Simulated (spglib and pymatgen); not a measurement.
Space group F-43m (No. 216); a = 6.6476 Å, b = 6.6476 Å, c = 6.6476 Å, α = 90.00°, β = 90.00°, γ = 90.00°

```json
[
 {"atom": "Zr", "site": "4a", "symmetry": "-43m", "x": "0.0000", "y": "0.0000", "z": "0.0000"},
 {"atom": "Ni", "site": "4c", "symmetry": "-43m", "x": "0.2500", "y": "0.2500", "z": "0.2500"},
 {"atom": "Ni", "site": "16e", "symmetry": ".3m", "x": "0.6235", "y": "0.6235", "z": "0.6235"}
]
```

The cell is strained by +3 % along [010]; perpendicular directions and fractional coordinates are kept.

**Question.** Give the symmetry of the changed crystal and its independent sites.

**Answer.** Tetragonal, point group -42m (order 8, from 24), Pearson symbol tI12. Sites in one of the equivalent settings:

Space group I-4m2 (No. 119); a = b = 4.701 Å, c = 6.847 Å, α = β = γ = 90.00°

```
atom  site  symmetry       x       y       z
----  ----  --------  ------  ------  ------
Zr      2a      -4m2  0.0000  0.0000  0.0000
Ni      2c      -4m2  0.0000  0.5000  0.2500
Ni      8i       .m.  0.2469  0.0000  0.3765
```

Structure: Materials Project mp-2439, relaxed with DFT. Worked out with spglib and pymatgen to 0.01 Å.
